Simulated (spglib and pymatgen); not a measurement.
## YRu$_{2}$ in P6₃/mmc

Space group P6₃/mmc (No. 194); a = b = 5.2306 Å, c = 8.9482 Å, α = β = 90.00°, γ = 120.00°

| atom | site | symmetry | x | y | z |
|---|---|---|---|---|---|
| Y | 4f | 3m. | 0.3333 | 0.6667 | 0.0675 |
| Ru | 6h | mm2 | 0.3403 | 0.1701 | 0.2500 |
| Ru | 2a | -3m. | 0.0000 | 0.0000 | 0.0000 |

Question: How many optical modes are there at Γ, of which symmetry, and which show in IR and Raman spectra?

Answer: Point group 6/mmm, 12 atoms in the primitive cell, 36 modes. Γ = 2A1g + A2g + 2B1g + 2E1g + 3E2g + 3A2u + B1u + 3B2u + 4E1u + 3E2u. Acoustic: A2u + E1u. IR active: 2A2u + 3E1u. Raman active: 2A1g + 2E1g + 3E2g. Silent: A2g + 2B1g + B1u + 3B2u + 3E2u. (Labels as in phonopy's character tables, standard setting.)

Structure: Materials Project mp-568186, relaxed with DFT. By spglib and pymatgen, symprec 0.01 Å.
